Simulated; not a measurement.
Some atoms of an NVE trajectory of MgO (rock salt), cell Mg32O32, begun in the crystal structure [in the run: it stayed crystalline; mean temperature 2298 K (target 2320 K); density 3.27 g/cm³, volume +10 % from the start crystal's; mean pressure 1.6 GPa against a target of 0]; time step 1.0 fs, velocity Verlet. All values below come from r2SCAN (plane waves, PAW). On the run's last frame a denser k-mesh moved the forces by 0.007 eV/Å rms, the static pressure by 0.02 GPa and the free energy by -7 meV/atom, which is about how far such values are converged.

```tsv
atom	mass (u)	x y z (Å)	v (Å/fs)	F (eV/Å)
O10	15.999	2.25645 2.68824 6.68360	-0.017951 -0.008506 0.006064	-3.2743 -3.8410 -0.2299
O28	15.999	-0.23785 6.87628 4.38779	0.005897 0.004595 0.000520	-0.1223 -2.8103 -0.1634
O42	15.999	6.04601 2.05246 6.54550	0.008388 0.016313 0.006433	1.2380 1.0500 1.8227
O43	15.999	4.18202 0.30877 6.04578	0.012955 -0.006900 -0.007102	-0.5902 -2.4172 3.2098
Mg47	24.305	6.16801 -0.00523 6.68468	-0.011201 -0.012025 0.015204	0.8874 3.6404 0.0069
O52	15.999	3.94094 6.68819 0.22091	0.000902 -0.000731 0.010598	1.0833 2.0434 -0.4044
O58	15.999	6.36480 6.85703 6.76392	0.008226 0.003671 -0.007005	-0.6235 -1.0835 -0.6408
Mg62	24.305	4.25489 6.79109 6.94609	0.005504 0.015004 -0.000606	-1.9788 -0.5752 -1.6352
```

Question: Give their positions one step later.

Answer: x' = x + vΔt + FΔt²/(2m), with 1 eV/(Å·u) = 0.0096485 Å/fs².
```
atom              x' y' z' (Å)
----  ------------------------
O10    2.23751 2.67858 6.68959
O28   -0.23199 6.88002 4.38826
O42    6.05477 2.06909 6.55248
O43    4.19479 0.30114 6.03965
Mg47  6.15698 -0.01653 6.69989
O52    3.94217 6.68808 0.23139
O58    6.37284 6.86038 6.75673
Mg62   4.26000 6.80598 6.94516
```
